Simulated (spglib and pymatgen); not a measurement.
## Ba$_{2}$SrI$_{6}$ in P-62m

Space group P-62m (No. 189); a = b = 9.228 Å, c = 5.037 Å, α = β = 90.00°, γ = 120.00°

| atom | site | symmetry | x | y | z |
|---|---|---|---|---|---|
| Ba | 2d | -6.. | 0.3333 | 0.6667 | 0.5000 |
| Sr | 1a | -62m | 0.0000 | 0.0000 | 0.0000 |
| I | 3f | m2m | 0.0000 | 0.5958 | 0.0000 |
| I | 3g | m2m | 0.7491 | 0.7491 | 0.5000 |

**Question.** Expand the sites to the full conventional cell.

**Answer.** 9 atoms, in fractional coordinates:

```tsv
atom	x	y	z
Ba	0.3333	0.6667	0.5000
Ba	0.6667	0.3333	0.5000
Sr	0.0000	0.0000	0.0000
I	0.0000	0.5958	0.0000
I	0.4042	0.4042	0.0000
I	0.5958	0.0000	0.0000
I	0.0000	0.2509	0.5000
I	0.2509	0.0000	0.5000
I	0.7491	0.7491	0.5000
```

Structure: Materials Project mp-760418, relaxed with DFT. Analysis: spglib and pymatgen, 0.01 Å.
